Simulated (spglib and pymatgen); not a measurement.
An unreduced description of a crystal follows.

```xyz
23
Lattice="-4.4608 -4.9800 -5.4183 -1.0389 3.7724 -8.4309 0.7960 -7.8896 4.2340" Properties=species:S:1:pos:R:3 pbc="T T T"
B     -1.1797    -6.3773    -3.5316
B     -1.3087    -5.1032    -2.3494
B     -3.9436    -4.1876    -6.1918
B     -1.8257    -6.7738    -1.8883
B     -3.4265    -2.5169    -6.6528
B     -4.3154    -7.0306    -9.2065
Cr    -2.6261    -4.6454    -4.2706
H     -3.4996    -3.8006    -7.3123
H     -2.2424    -2.3349    -6.7338
H     -1.7526    -5.4901    -1.2288
H     -3.0853    -5.0897    -5.9861
H     -4.2871    -7.4198    -5.1681
H     -2.1669    -4.2010    -2.5551
H     -2.9171    -9.6724    -1.2216
H     -1.1205    -7.3918    -1.1391
H      0.2650    -7.6432     3.1736
H     -0.9651    -1.8709    -3.3731
H     -3.3357    -9.7885    -3.1681
H     -1.9867    -6.3337    -4.5055
H     -4.0487    -3.1834   -10.2383
H     -0.2604    -4.5572    -2.0625
H     -3.5084    -7.0743    -8.2326
H     -2.3351     0.3817    -7.3195
```

Task: Determine the space group and list the independent atoms.

Result: Triclinic, point group -1, Pearson symbol aP23; the primitive cell holds 23 atoms. Sites, in one of the equivalent choices of origin:

Space group P-1 (No. 2); a = 4.475 Å, b = 5.884 Å, c = 8.989 Å, α = 105.93°, β = 92.45°, γ = 111.62°

| atom | site | symmetry | x | y | z |
|---|---|---|---|---|---|
| Cr | 1g | -1 | 0.0000 | 0.5000 | 0.5000 |
| B | 2i | 1 | 0.3125 | 0.6119 | 0.3047 |
| B | 2i | 1 | 0.1109 | 0.3356 | 0.1323 |
| B | 2i | 1 | 0.2660 | 0.3084 | 0.3129 |
| H | 2i | 1 | 0.2561 | 0.3086 | 0.0240 |
| H | 2i | 1 | 0.4104 | 0.2354 | 0.6687 |
| H | 2i | 1 | 0.5186 | 0.2843 | 0.3419 |
| H | 2i | 1 | 0.1419 | 0.7154 | 0.3829 |
| H | 2i | 1 | 0.1264 | 0.1292 | 0.1856 |
| H | 2i | 1 | 0.2019 | 0.6079 | 0.1714 |
| H | 2i | 1 | 0.8203 | 0.2618 | 0.1025 |
| H | 2i | 1 | 0.0734 | 0.2143 | 0.3992 |

Structure: Materials Project mp-567148, relaxed with DFT. By spglib and pymatgen, symprec 0.01 Å.
